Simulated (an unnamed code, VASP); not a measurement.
**HfZnB (HfZnB in the AlB2 type) in two plane-wave programs**

One calculation is typed for both programs; each brings its own data sets. How far apart do they land? The cell is generated by rule, not measured, and may not be a known phase. The cell is taken from a series of runs on this material, whose earlier steps may have relaxed, scaled, displaced or heated it; both programs get it as it stands.

Method: plane waves, with VASP 6.6.1 beside it; PBEsol, in the unnamed code.

The structure was built from a prototype and need not be the compound's stable phase.

## (1) Set-up

Symmetry: P-6m2, No. 187, hexagonal system. Conventional cell: a = 3.587 Å, b = 3.587 Å, c = 3.517 Å, α = 90.00°, β = 90.00°, γ = 120.00°. Hf has 6 B at 2.72 Å and 6 Zn at 2.72 Å nearest. B has 3 Zn at 2.07 Å and 6 Hf at 2.72 Å nearest. Nearest to Zn lie 3 B at 2.07 Å and 6 Hf at 2.72 Å. Farther neighbours are not listed.

## (2) the unnamed code: relaxation of cell and atoms, PBEsol

The unnamed code runs on its PAW soft_1 files.

The relaxed volume is the usual yardstick between codes: in a stiff, nearly cubic crystal its relative difference is about their pressure difference at one cell divided by the bulk modulus.

File input.yaml:

```yaml
crystal:
  lattice:
    - [3.5866305387, 0.0, 0.0]
    - [-1.7933152693, 3.1061131605, 0.0]
    - [0.0, 0.0, 3.5171052945]
  atoms:
    - { symbol: Hf, position: [0.0, 0.0, 0.0] }
    - { symbol: B, position: [0.3333333333, 0.6666666667, 0.5] }
    - { symbol: Zn, position: [0.6666666667, 0.3333333333, 0.5] }
kpoints:
  mp_grid: { grid: [9, 9, 8] }
hamiltonian:
  xc: pbesol
  pseudopotentials: { kind: paw, paw: { folder: soft_1 }, xc_functional: pbe }
scf:
  occupations: { method: gaussian, width: 0.1 }
output:
  forces: true
  stress: true
  eigenvalues: true
relax:
  adjacent_minimum: "off"
  f_tol: 0.005
  max_steps: 80
  cell: { stress_tol: 0.05 }
```

Run with:

```console
$ dft run input.yaml --threads 4 --pin off --max-ram 12288MiB --backend cpu --events-out ev --progress --plain --runs-dir out
```

Numbers of over 12 decimals in the logs are rounded to 6 here.

The log of the run:

```text
Engine: dft, aarch64-unknown-linux-gnu
Pseudopotentials: kind: paw
Pseudopotential: Hf, paw, valence charge 26, recommended cutoff 420 eV (normal), soft_1/Hf.paw
Pseudopotential: B, paw, valence charge 3, recommended cutoff 420 eV (normal), soft_1/B.paw
Pseudopotential: Zn, paw, valence charge 12, recommended cutoff 420 eV (normal), soft_1/Zn.paw
Functional definition: PBEsol
  exchange = pbesol_x
  correlation = pbesol_c
Crystal: 3 atoms, lattice volume = 39.182 Å³
Basis set: ecut = 420 eV, 761 PW (Γ), exchange–correlation on 48×48×48 points (8 copies of the dense FFT grid, shifted against one another)
Bands: 25, of which v1, the nominal top of the filled ones, is band 21 counted from 1 (20 counted from 0)
Symmetry: 12 space group operations
Space group: P-6m2 (ITA 187), of the structure as read, at distance tolerance 3.4e-5 Å
k-points: 60 of 648 (time reversal used)
Non-local potential: Hf, projectors of the file, l = 0: 3, l = 1: 2, l = 2: 2, l = 3: 3
Non-local potential: B, projectors of the file, l = 0: 2, l = 1: 2, l = 2: 1
Non-local potential: Zn, projectors of the file, l = 0: 2, l = 1: 2, l = 2: 3, l = 3: 1
PAW form: soft (Blöchl's): semilocal exchange-correlation on the pseudo side does not see the compensation charge
PAW frozen core: Hf, regenerated for the run's functional, and the local potential with it (the file was generated under x = pbe(κ = 0.804, μ = 0.219515), c = pbe(β = 0.066725))
PAW frozen core: B, regenerated for the run's functional, and the local potential with it (the file was generated under x = pbe(κ = 0.804, μ = 0.219515), c = pbe(β = 0.066725))
PAW frozen core: Zn, regenerated for the run's functional, and the local potential with it (the file was generated under x = pbe(κ = 0.804, μ = 0.219515), c = pbe(β = 0.066725))
PAW one-centre angular grid: Hf, 590 points (default); XC on 64 Gauss nodes
PAW one-centre angular grid: B, 110 points (default); XC on 64 Gauss nodes
PAW one-centre angular grid: Zn, 590 points (default); XC on 64 Gauss nodes
Initial density: superposition of atomic densities (chi_scale 0.1, normalization cell, long waves kept (reshape's long-wave potential 0.00 eV rms))
Initial wavefunctions: pseudopotential atomic-orbital guess
Functional: x = pbesol(κ = 0.804, μ = 0.123457), c = pbesol(β = 0.046)
SCF iter   1: F=—  HF=-19035.069613 eV  |F-HF|=—  |Δ(HF+E_count)|=         —  Δρ=1.75e-1  dr2=8.91e0  ethr=3.10e-3  ⟨swp⟩=5.1  Hψ=6483  notcnv=0
preconditioner: auto → Kerker (q_TF=auto, 2.749 Å⁻¹)  [metal: Δε(μ)=0.023 eV  Ē_g=14.573 eV  σ=0.100 eV  W_gap=0.13  n_scr=20 (ndim 8)  ℏωp=37.0 eV  f_vac=0.000  D(μ)=0.99/eV (n_scr^D=8)]
SCF iter   2: F=—  HF=-19033.608991 eV  |F-HF|=—  |Δ(HF+E_count)|=    1.46e0  Δρ=4.93e-2  dr2=1.24e0  ethr=3.10e-3  ⟨swp⟩=2.5  Hψ=2819  notcnv=0  defer=16
SCF iter   3: F=—  HF=-19033.303641 eV  |F-HF|=—  |Δ(HF+E_count)|=   3.05e-1  Δρ=2.84e-2  dr2=3.80e-1  ethr=3.01e-3  ⟨swp⟩=2.0  Hψ=2209  notcnv=0  defer=19
SCF iter   4: F=—  HF=-19033.220300 eV  |F-HF|=—  |Δ(HF+E_count)|=   8.33e-2  Δρ=6.23e-3  dr2=1.13e-2  ethr=9.27e-4  ⟨swp⟩=2.0  Hψ=2297  notcnv=0  defer=19
SCF iter   5: F=—  HF=-19033.228406 eV  |F-HF|=—  |Δ(HF+E_count)|=   8.11e-3  Δρ=5.06e-3  dr2=4.85e-3  ethr=2.75e-5  ⟨swp⟩=2.2  Hψ=3286  notcnv=0  defer=18
SCF iter   6: F=—  HF=-19033.222966 eV  |F-HF|=—  |Δ(HF+E_count)|=   5.44e-3  Δρ=1.97e-3  dr2=9.06e-4  ethr=1.18e-5  ⟨swp⟩=2.5  Hψ=2835  notcnv=0  defer=18
SCF iter   7: F=—  HF=-19033.222745 eV  |F-HF|=—  |Δ(HF+E_count)|=   2.21e-4  Δρ=2.47e-4  dr2=3.59e-5  ethr=2.21e-6  ⟨swp⟩=2.0  Hψ=1859  notcnv=0  defer=18
SCF iter   8: F=—  HF=-19033.222727 eV  |F-HF|=—  |Δ(HF+E_count)|=   1.79e-5  Δρ=6.93e-5  dr2=2.01e-6  ethr=8.77e-8  ⟨swp⟩=2.1  Hψ=2268  notcnv=0  defer=18
SCF iter   9: F=—  HF=-19033.222727 eV  |F-HF|=—  |Δ(HF+E_count)|=   2.58e-7  Δρ=2.73e-5  dr2=2.63e-7  ethr=4.89e-9  ⟨swp⟩=2.0  Hψ=2610  notcnv=0  defer=18
SCF iter  10: F=-19033.222726 eV  HF=-19033.222726 eV  |F-HF|=1.81e-8  |Δ(HF+E_count)|=   1.24e-7  Δρ=5.60e-6  dr2=1.42e-8  ethr=2.44e-10  ⟨swp⟩=7.8  Hψ=7655  notcnv=0
SCF 1 converged in 10 iterations: F = -19033.222726 eV  dr2 = 1.42e-8
  greatest PAW one-centre occupation: 0.998 electrons in one spin orbital (limit 2), on the Hf atom at site 0 (counted from 0), in its partial waves of l = 3
relax step   1: F+E_penalty+E_count = -19033.22272646 eV  Δ(F+E_penalty+E_count) = +0.000e0 eV  max|allowed force component| = 9.252e-17 eV/Å  Δτ_max = 0.0000 Å  P = +0.001 GPa  Ω = 39.182 Å³  (10 SCF iters, dr2 threshold 1.00e-7 eV, accepted)
Initial density: handed on by an earlier stage of this run
Initial wavefunctions: pseudopotential atomic-orbital guess (no wavefunctions were taken with the density)
iter 1 solved again at ethr=5.68e-8 eV; its pass at ethr=3.10e-3 eV (dr2=2.33e-5 eV) is discarded
SCF iter   1: F=—  HF=-19033.222728 eV  |F-HF|=—  |Δ(HF+E_count)|=         —  Δρ=5.47e-6  dr2=1.45e-8  ethr=5.68e-8  ⟨swp⟩=3.9  Hψ=11538  notcnv=0
preconditioner: auto → Kerker (q_TF=auto, 2.749 Å⁻¹)  [metal: Δε(μ)=0.075 eV  Ē_g=15.472 eV  σ=0.100 eV  W_gap=0.39  n_scr=20 (ndim 8)  ℏωp=37.0 eV  f_vac=0.000  D(μ)=0.89/eV (n_scr^D=8)]
SCF iter   2: F=—  HF=-19033.222726 eV  |F-HF|=—  |Δ(HF+E_count)|=   1.71e-6  Δρ=4.34e-6  dr2=5.86e-9  ethr=3.54e-11  ⟨swp⟩=3.3  Hψ=3631  notcnv=0
SCF iter   3: F=—  HF=-19033.222726 eV  |F-HF|=—  |Δ(HF+E_count)|=  1.24e-10  Δρ=2.34e-6  dr2=2.43e-9  ethr=1.43e-11  ⟨swp⟩=2.0  Hψ=2289  notcnv=0
SCF iter   4: F=—  HF=-19033.222726 eV  |F-HF|=—  |Δ(HF+E_count)|=  3.93e-10  Δρ=1.48e-6  dr2=5.09e-10  ethr=5.93e-12  ⟨swp⟩=2.0  Hψ=2591  notcnv=0
SCF iter   5: F=—  HF=-19033.222726 eV  |F-HF|=—  |Δ(HF+E_count)|=  4.37e-11  Δρ=3.74e-7  dr2=6.78e-11  ethr=1.24e-12  ⟨swp⟩=2.0  Hψ=2373  notcnv=0
SCF iter   6: F=-19033.222726 eV  HF=-19033.222726 eV  |F-HF|=7.28e-12  |Δ(HF+E_count)|=  3.64e-11  Δρ=2.05e-7  dr2=2.33e-11  ethr=1.00e-12  ⟨swp⟩=7.4  Hψ=8772  notcnv=0
SCF 2 converged in 6 iterations: F = -19033.222726 eV  dr2 = 2.33e-11
relax step   2: F+E_penalty+E_count = -19033.22272647 eV  Δ(F+E_penalty+E_count) = -1.500e-8 eV  max|allowed force component| = 4.780e-17 eV/Å  Δτ_max = 0.0000 Å  P = +0.002 GPa  Ω = 39.182 Å³  stress off target by 3.09e-2 GPa  SCF on the basis re-selected at this cell (its energy is not comparable with the rows above)  (6 SCF iters)
basis re-selected at this cell: Δ(F+E_penalty+E_count) = -1.500e-8 eV, ΔP = +0.000 GPa vs the last step (what re-selecting the basis moved, of the pressure what is left beyond the Pulay correction that the steps carried, after the strain that the cell walked since its last selection, with what the two solves' SCF thresholds leave and, on support functions, any second-order correction that the steps lacked; it is no m [...]
SCF converged after 6 iterations
Free energy (F): -19033.222726 eV
Harris-Foulkes:  -19033.222726 eV  (|F-HF|=7.28e-12)
Internal energy: -19033.218259 eV  (E = F + TS)
E sigma→0 (E₀):  -19033.220493 eV
Entropy (-TS):   -0.004468 eV (-1.489 meV/atom)
Fermi energy:    16.037928 eV
--- Per-component energies (eV) ---
  E_band       = 82.261239
  E_kinetic    = 606.361316
  E_local      = -8198.719263  (includes V_loc(G=0)·N_el)
  E_nonlocal   = 887.057028
  E_hartree    = 3805.172932
  E_xc         = -376.951998
  E_vxc        = -347.206543  (∫ρ·V_xc dr)
  E_paw        = -9506.035473  (= ΣΔE_a)
  E_vpaw       = -475.576891  (= ΣTr[D̂ρ^β])
  E_aug_tail   = -0.000176  (compensation charges beyond the density's cutoff)
  E_ewald      = -6252.165748
  E_core_change = 2.063123  (= ΣΔE_core)
  E_smearing   = -0.004468  (= −TS)
  E_closure    = -0.000000  (closes the sum)
  Σ components = -19033.222726   (vs F -19033.222726, Δ=0.00e0)
--- Forces (eV/Å), atoms counted from 1 ---
  atom   1  Hf     0.00000000    -0.00000000     0.00000000
  atom   2  B      0.00000000    -0.00000000     0.00000000
  atom   3  Zn     0.00000000     0.00000000     0.00000000
  max |Σ_I F_I| component: 7.86e-17 eV/Å
--- Stress (GPa, compression-positive) ---
       -0.013151      -0.000000       0.000000
       -0.000000      -0.013151       0.000000
        0.000000       0.000000       0.030908
  P = ⅓ Tr σ = 0.0015 GPa (0.015 kbar)
--- Band table (eV; the first three rows and the last of 60) ---
  k-point 0: bands = [... 17 lower, 15.1442, 15.1442, 15.3824, 16.3873, 19.6526, 19.6526, 20.2585, 21.2027]
  k-point 1: bands = [... 17 lower, 14.4115, 15.3334, 15.3334, 17.0002, 18.9308, 18.9308, 20.4683, 21.4594]
  k-point 2: bands = [... 17 lower, 12.7777, 15.8834, 15.8834, 17.9982, 17.9982, 18.0352, 20.7163, 20.7163]
  k-point 59: bands = [... 17 lower, 10.4403, 13.4124, 14.1168, 14.8090, 19.9443, 21.1831, 21.5890, 22.3233]
--- Relaxed structure (1 steps of the walk, 1 accepted, 1 SCFs on fresh bases) ---
  F+E_penalty+E_count = -19033.22272647 eV   max|allowed force component| = 4.780e-17 eV/Å   (the final SCF, on the basis selected at the relaxed cell)
  cell:  # Å, volume = 39.1822 Å³
    - [3.586631, -2.8867606467466264e-11, 0.0]
    - [-1.793315, 3.106113, 0.0]
    - [0.0, 0.0, 3.5171052945]
  atoms:
    - { symbol: Hf, position: [0.0, 0.0, 0.0] }
    - { symbol: B, position: [0.333333, 0.666667, 0.5] }
    - { symbol: Zn, position: [0.666667, 0.333333, 0.5] }
```

Run time: 3.7 s. Hardware: 4 threads of Arm Neoverse V2, shared host; peak memory 0.42 GiB.

## (3) VASP: relaxation of cell and atoms, PBEsol

The same cell, functional, mesh and smearing now go to VASP, with its own data sets.

Lines of VASP's logs that name or quote its potential files are left out.

File INCAR:

```
SYSTEM = HfZnB
PREC = Accurate
ENCUT = 500
EDIFF = 1E-07
NELM = 120
ISMEAR = 0
SIGMA = 0.1
LREAL = .FALSE.
ALGO = Normal
GGA = PS
NBANDS = 18
LASPH = .TRUE.
LORBIT = 11
LWAVE = .FALSE.
LCHARG = .FALSE.
ISIF = 3
IBRION = 2
NSW = 80
EDIFFG = -0.005
GGA_COMPAT = .FALSE.
NELMIN = 4
KPAR = 2
```

File POSCAR:

```
HfZnB
1.0
    3.5866310000      0.0000000000      0.0000000000
   -1.7933150000      3.1061130000      0.0000000000
    0.0000000000      0.0000000000      3.5171050000
Hf B Zn
1 1 1
Direct
    0.0000000000      0.0000000000      0.0000000000
    0.3333332404      0.6666666667      0.5000001422
    0.6666664808      0.3333333333      0.5000001422
```

File KPOINTS:

```
Automatic mesh
0
Gamma
9 9 8
0 0 0
```

Potentials, in the order of the species: Hf_pv, B and Zn (PBE family, release 64).

Run with:

```console
$ mpirun -np 2 vasp_std
```

The log of the run:

```text
[banner, memory and clock lines left out]
running    2 mpi-ranks, on    1 nodes
 distrk:  each k-point on    1 cores,    2 groups
 distr:  one band on    1 cores,    1 groups

 POSCAR found type information on POSCAR HfB Zn
 POSCAR found :  3 types and       3 ions
|                                                                             |
|               ----> ADVICE to this user running VASP <----                  |
|                                                                             |
|     You enforced a specific xc type in the INCAR file but a different       |
|     [... a line on the potential file left out ...]
|     I HOPE YOU KNOW WHAT YOU ARE DOING!                                     |
|                                                                             |

 LDA part: xc-table for (Slater+PW92), standard interpolation
 POSCAR, INCAR and KPOINTS ok, starting setup
 FFT: planning ... GRIDC
 FFT: planning ... GRID_SOFT
 FFT: planning ... GRID
 WAVECAR not read
 entering main loop
       N       E                     dE             d eps       ncg     rms          rms(c)
DAV:   1     0.112464953063E+03    0.11246E+03   -0.12363E+04  2176   0.162E+03
DAV:   2    -0.159858194065E+02   -0.12845E+03   -0.12514E+03  2292   0.336E+02
DAV:   3    -0.223275292249E+02   -0.63417E+01   -0.62678E+01  2600   0.704E+01
DAV:   4    -0.224090084995E+02   -0.81479E-01   -0.81344E-01  2680   0.738E+00
DAV:   5    -0.224096161990E+02   -0.60770E-03   -0.60763E-03  2630   0.641E-01    0.470E+01
DAV:   6    -0.200443457852E+02    0.23653E+01   -0.88898E+00  2852   0.594E+01    0.337E+01
DAV:   7    -0.200477111923E+02   -0.33654E-02   -0.19600E+00  2854   0.228E+01    0.132E+01
DAV:   8    -0.199929793698E+02    0.54732E-01   -0.72986E-01  2538   0.174E+01    0.131E+00
DAV:   9    -0.199779090711E+02    0.15070E-01   -0.83836E-02  2540   0.618E+00    0.436E-01
DAV:  10    -0.199780937909E+02   -0.18472E-03   -0.69779E-03  2676   0.660E-01    0.382E-01
DAV:  11    -0.199780036534E+02    0.90137E-04   -0.52852E-04  2836   0.266E-01    0.550E-02
DAV:  12    -0.199780013361E+02    0.23174E-05   -0.49031E-05  2776   0.457E-02    0.192E-02
DAV:  13    -0.199780002838E+02    0.10522E-05   -0.38488E-06  2744   0.137E-02    0.402E-03
DAV:  14    -0.199780003452E+02   -0.61388E-07   -0.11306E-07  1424   0.325E-03
   1 F= -.19978000E+02 E0= -.19975784E+02  d E =-.199780E+02
[...]
2 F= -.19978057E+02 E0= -.19975883E+02  d E =-.566950E-04
[...]
3 F= -.19978061E+02 E0= -.19975879E+02  d E =-.611285E-04
 curvature:  -0.39 expect dE=-0.207E-04 dE for cont linesearch -0.242E-07
 trial: gam= 0.35672 g(F)=  0.320E-42 g(S)=  0.525E-04 ort =-0.310E-05 (trialstep = 0.957E+00)
 search vector abs. value=  0.702E-04
 bond charge predicted
       N       E                     dE             d eps       ncg     rms          rms(c)
DAV:   1    -0.199782489249E+02   -0.18739E-03   -0.52758E-03  2326   0.759E-01    0.106E-01
DAV:   2    -0.199781223689E+02    0.12656E-03   -0.38348E-04  2660   0.384E-01    0.459E-02
DAV:   3    -0.199780894448E+02    0.32924E-04   -0.45856E-05  2814   0.118E-01    0.251E-02
DAV:   4    -0.199780803854E+02    0.90594E-05   -0.10902E-05  2858   0.569E-02    0.125E-02
DAV:   5    -0.199780794605E+02    0.92487E-06   -0.18832E-06  2794   0.169E-02    0.464E-03
DAV:   6    -0.199780794624E+02   -0.18736E-08   -0.12378E-07  1492   0.370E-03
   4 F= -.19978079E+02 E0= -.19975931E+02  d E =-.179887E-04
 trial-energy change:   -0.000018  1 .order   -0.000019   -0.000049    0.000011
 step:   0.7635(harm=  0.7785)  dis= 0.00000  next Energy=   -19.978081 (dE=-0.191E-04)
 reached required accuracy - stopping structural energy minimisation
```

From OUTCAR (step 3):

```text
ion  position               nearest neighbor table
   1  0.000  0.000  0.000-   2 2.72   3 2.72   2 2.72   3 2.72   2 2.72   3 2.72   3 2.72   2 2.72
                             2 2.72   3 2.72   3 2.72   2 2.72
   2  0.333  0.667  0.500-   3 2.07   3 2.07   3 2.07   1 2.72   1 2.72   1 2.72   1 2.72   1 2.72
                             1 2.72
   3  0.667  0.333  0.500-   2 2.07   2 2.07   2 2.07   1 2.72   1 2.72   1 2.72   1 2.72   1 2.72
                             1 2.72

  LATTYP: Found a hexagonal cell.
 ALAT       =     3.5866310000
 C/A-ratio  =     0.9806152347

 Subroutine GETGRP returns: Found 12 space group operations
 (whereof 12 operations were pure point group operations)

The static configuration has the point symmetry D_3h.

 Found     60 irreducible k-points:

   k-points           NKPTS =     60   k-points in BZ     NKDIM =     60   number of bands    NBANDS=     18

   dimension x,y,z NGX =    28 NGY =   28 NGZ =   28
   dimension x,y,z NGXF=    56 NGYF=   56 NGZF=   56

   ENCUT  =  500.0 eV  36.75 Ry    6.06 a.u.   6.54  6.54  6.41*2*pi/ulx,y,z

   NELECT =      25.0000    total number of electrons

 k-points in reciprocal lattice and weights: Automatic mesh
   0.00000000  0.00000000  0.00000000       0.002
   0.11111111 -0.00000000  0.00000000       0.009
   0.22222222  0.00000000  0.00000000       0.009
   0.33333333 -0.00000000  0.00000000       0.009
   0.44444444  0.00000000  0.00000000       0.009
   0.11111111  0.11111111  0.00000000       0.009
   0.22222222  0.11111111  0.00000000       0.019
   0.33333333  0.11111111  0.00000000       0.019
   0.44444444  0.11111111  0.00000000       0.009
[...]
0.33333333  0.22222222  0.50000000       0.019
   0.33333333  0.33333333  0.50000000       0.003

 average (electrostatic) potential at core
       1 -36.9115       2 -27.2562       3 -34.5655

 E-fermi :   4.8416

 k-point     1 :       0.0000    0.0000    0.0000
  band No.  band energies     occupation
    ...
      8      -2.5172      2.00000
      9      -2.5172      2.00000
     10       3.9442      2.00000
     11       3.9442      2.00000
     12       4.1931      2.00000
     13       5.2183      0.00000
     14       8.4881      0.00000
     15       8.4881      0.00000
     16       9.0703      0.00000
     17      10.0267      0.00000
    ...

 k-point     2 :       0.1111   -0.0000    0.0000
  band No.  band energies     occupation
    ...
      8      -2.5264      2.00000
      9      -2.5257      2.00000
     10       3.3507      2.00000
     11       3.9947      2.00000
     12       4.2778      2.00000
     13       4.9318      0.20195
     14       8.4444      0.00000
     15       8.9839      0.00000
     16       9.1373      0.00000
     17       9.5923      0.00000
    ...

 k-point     3 :       0.2222    0.0000    0.0000
  band No.  band energies     occupation
    ...
      9      -2.5473      2.00000
     10       2.0772      2.00000
     11       4.0791      2.00000
     12       4.3823      2.00000
     13       4.4640      2.00000
     14       8.2485      0.00000
     15       8.3386      0.00000
     16       9.0493      0.00000
     17       9.8347      0.00000
     18      10.8928      0.00000

  Total       -0.0073226     -0.0073226      0.0049400     -0.0000000     -0.0000000      0.0000000
  in kB       -0.2997402     -0.2997400      0.2022125     -0.0000000     -0.0000000      0.0000000
  external PRESSURE =      -0.1324226 kB  Pullay stress =       0.0000000 kB

  energy-cutoff  :      500.00
  volume of cell :       39.14
      direct lattice vectors                 reciprocal lattice vectors
     3.588096570  0.000000000 -0.000000000     0.278699299  0.160907100 -0.000000000
    -1.794047784  3.107382220  0.000000000    -0.000000000  0.321814289 -0.000000000
     0.000000000  0.000000000  3.510503097     0.000000000 -0.000000000  0.284859455

 POSITION                                       TOTAL-FORCE (eV/Angst)
 -----------------------------------------------------------------------------------
     -0.00000      0.00000      3.51050        -0.000000     -0.000000      0.000000
      0.00000      2.07159      1.75525        -0.000000      0.000000      0.000000
      1.79405      1.03579      1.75525         0.000000     -0.000000      0.000000
 -----------------------------------------------------------------------------------
    total drift:                                0.000113     -0.000002     -0.000182

  FREE ENERGIE OF THE ION-ELECTRON SYSTEM (eV)
  ---------------------------------------------------
  free  energy   TOTEN  =       -19.9780794624 eV

  energy  without entropy=      -19.9737830579  energy(sigma->0) =      -19.97593126

 reached required accuracy - stopping structural energy minimisation

 total charge
# of ion       s       p       d       tot
------------------------------------------
    1        0.282   6.469   1.588   8.339
    2        0.654   1.095   0.000   1.749
    3        0.706   0.892   9.705  11.303
--------------------------------------------------
tot          1.642   8.456  11.293  21.391

[... 3 further parts left out ...]
```

CONTCAR:

```
HfZnB
   1.00000000000000
     3.5880965696520599    0.0000000002357670   -0.0000000000000000
    -1.7940477844175395    3.1073822197456238    0.0000000000000000
     0.0000000000000000    0.0000000000000000    3.5105030973142850
  Hf              B               Zn
     1     1     1
Direct
     0.0000000000000000    0.0000000000000000    1.0000000000000000
     0.3333332404000018    0.6666666667000030    0.5000001422000011
     0.6666664808000036    0.3333333332999970    0.5000001422000011
```

This run has no spin polarisation. Its electron count is odd, so without a moment it is a metal by construction.

(Part 1 of 2 ends here.)

[Lines on the potential files, build, host, timing and source positions are cut from VASP's logs without a mark.]

[Logs are printed without paths, hosts, clocks, repeated set-up lines and the standing remarks that a program may print on its own settings, such as how far it seeks lower states.]

[Hosts, paths, dates, database ids (printed as entryN), source tags and the programs' standing remarks are cut or masked in the printed files.]

[VASP runs that did not converge can be left out without a line of their own.]
